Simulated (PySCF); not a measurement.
C$_{7}$H$_{11}$O$_{2}$, doublet, at a GFN2-xTB geometry.

Here is a job for PySCF.
```python
from pyscf import gto, scf, dft

mol = gto.M(
    atom='''
C    -2.169521   -0.963712    0.075695
C    -1.254400    0.272222    0.182964
C    -1.543277    1.003343    1.508990
C    -1.582991    1.219109   -0.972531
C     0.185263   -0.165185    0.153116
O     0.639580   -1.021800    1.136986
C     1.134834    0.216234   -0.804532
C     2.399378   -0.179818   -0.823371
O     3.523179   -0.503356   -0.879609
H    -3.213380   -0.659103    0.098428
H    -1.981305   -1.488506   -0.858196
H    -2.005723   -1.661060    0.895432
H    -0.906930    1.880847    1.598645
H    -1.363688    0.364463    2.371981
H    -2.582271    1.323462    1.540239
H    -1.423684    0.732503   -1.931595
H    -0.975879    2.119554   -0.921868
H    -2.628438    1.513992   -0.914158
H    -0.083618   -1.220813    1.740401
H     0.847123    0.882749   -1.600307
''',
    basis='6-31g',
    charge=0,
    spin=1,
    verbose=4,
)

mf = dft.UKS(mol)
mf.xc = 'b3lyp'
mf.kernel()
```

Q: Predict the <S^2> from B3LYP/6-31G (PySCF).

A: 0.765

Q: Predict the dipole moment from B3LYP/6-31G.

A: 4.13 D

Q: What HOMO energy does B3LYP/6-31G give?

A: -3.38 eV

Q: Predict the Mulliken (on the basis functions themselves) charges in atom order from B3LYP/6-31G.

A: C1 -0.38, C2 -0.07, C3 -0.38, C4 -0.40, C5 0.33, O6 -0.62, C7 -0.16, C8 0.20, O9 -0.29, H10 0.14, H11 0.15, H12 0.11, H13 0.15, H14 0.11, H15 0.14, H16 0.14, H17 0.14, H18 0.14, H19 0.37, H20 0.19

Q: What total energy does B3LYP/6-31G give?

A: -423.6081 Eh

Q: Predict the number of basis functions from B3LYP/6-31G.

A: 103

These values belong to the state on which the SCF converged, which isn't shown to be the lowest.
